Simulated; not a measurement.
**How far to go with the k-point mesh at a smearing width of 0.05 eV: AlB2 (P6mm, 3 atoms in the cell)**

```
CELL_PARAMETERS angstrom
      1.50049    -2.59892     0.00000
      1.50049     2.59892     0.00000
      0.00000     0.00000     3.25022
ATOMIC_POSITIONS crystal
  Al 0.00000 0.00000 0.01538
  B  0.33333 0.66667 0.50000
  B  0.66667 0.33333 0.50000
```

Method of the run: PBEsol, default PAW files made with PBE (plane waves).

Base settings: basis.ecutwfc = 420 eV; kpoints.mp_grid.grid = 13 13 10; hamiltonian.xc = pbesol; hamiltonian.pseudopotentials = {kind: paw} (the program's default PAW files); scf.occupations.method = gaussian; scf.occupations.width = 0.1 eV.

In this ladder: scf.occupations.width = 0.05 eV.

The second cell is the first with its lattice scaled by 0.98.

Only quantities that move along the ladder and can be compared are tabulated.

The count of work is k-points × plane waves × bands × iterations; it is no time. 

The starting cell has typed, rounded lattice constants, without a prior relaxation at this level. Its lattice was rescaled by up to half a per cent. One atom was moved a little off its site on purpose. The program's pressure includes its estimate of the finite-basis (Pulay) stress.

```tsv
kpoints.mp_grid.grid	free energy less the last step's (meV/atom)	energy of the compressed cell less the first (meV/atom)	pressure (GPa)	largest difference of a force vector from the last step's (eV/Å)	count of work / last
5 5 4	12.14	23.28	0.92	0.000	0.013
6 6 5	1.02	21.02	0.32	0.027	0.018
8 8 6	2.62	18.66	-0.47	0.004	0.034
9 9 8	8.41	19.41	-0.15	0.001	0.051
11 11 9	0.94	20.40	0.16	0.005	0.068
14 14 11	0.83	20.31	0.08	0.000	0.12
17 17 13	-0.51	20.51	0.27	0.003	0.20
20 20 16	-0.14	20.97	0.37	0.000	0.33
25 25 20	0.44	20.46	0.31	0.001	0.60
30 30 24	0.00	20.71	0.29	0.000	1.0
```

Coarsest kpoints.mp_grid.grid that holds the energy of the compressed cell less the first within 0.5 meV/atom of the last step, with all finer ones: 11 11 9, at 0.068 of the last step's count of work; the step before is off by 1.3 meV/atom.

Coarsest kpoints.mp_grid.grid that holds the free energy within 2 meV/atom of the last step, with all finer ones: 11 11 9, at 0.068 of the last step's count of work; the step before is off by 8.4 meV/atom.

Coarsest kpoints.mp_grid.grid that holds the pressure within 0.5 GPa of the last step, with all finer ones: 9 9 8, at 0.051 of the last step's count of work; the step before is off by 0.76 GPa.

Keys are those of the program.
